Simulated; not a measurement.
Band structure of CrTe (P6_3/mmc, 4 atoms in the cell).

```
CrTe
1.0
    4.13683     0.00000     0.00000
   -2.06841     3.58260     0.00000
    0.00000     0.00000     6.32907
Cr Te
2 2
Direct
  0.00000   0.00000   0.00000
  0.00000   0.00000   0.50000
  0.66667   0.33333   0.25000
  0.33333   0.66667   0.75000
```
Moments meant for the start (each program seeds them in its own way; μB, in the order of the atoms Cr Cr Te Te): 3.0 3.0 0.0 0.0.

Method of the run: LDA (PW92), PAW files made with PBE (plane waves).

Settings: kpoints.mp_grid.grid = 6 6 3; hamiltonian.xc = lda; hamiltonian.pseudopotentials = {kind: paw} (the program's default PAW files); magnetization.spin_polarized = true; scf.occupations.method = fermi_dirac; scf.occupations.width = 0.0073 Ry; kpoints.band_path.npoints = 8.

The starting cell comes from a database of computed structures (which also holds hypothetical and non-ambient phases and stackings), without a prior relaxation at this level. Spin-orbit coupling is off. The magnetic order is the one reached from the typed start; others were not searched systematically. The program warned that, by what it read of turns of the moments, another magnetic order lies lower.

Levels in eV from the Fermi level, bands 31 to 38 of the first spin channel:
```
point     31     32     33     34     35     36    37    38
-----  -----  -----  -----  -----  -----  -----  ----  ----
Γ      -1.05  -1.05  -0.42  -0.13   1.67   1.67  2.22  2.27
M      -1.29  -1.05  -0.99  -0.47   0.60   1.78  2.96  3.47
K      -1.18  -1.12  -0.44  -0.44  -0.01  -0.01  1.57  5.88
A      -1.27  -1.27   0.78   0.78   0.78   0.78  3.56  3.56
L      -1.20  -1.20  -0.08  -0.08   0.49   0.49  2.27  2.27
H      -0.95  -0.95  -0.93  -0.93   1.50   1.50  3.80  3.80
```

Bands cross the Fermi level along this path, so the cell is metallic at this level.

The net moment of the cell came out as 7.56 μB.

Keys are those of the program.
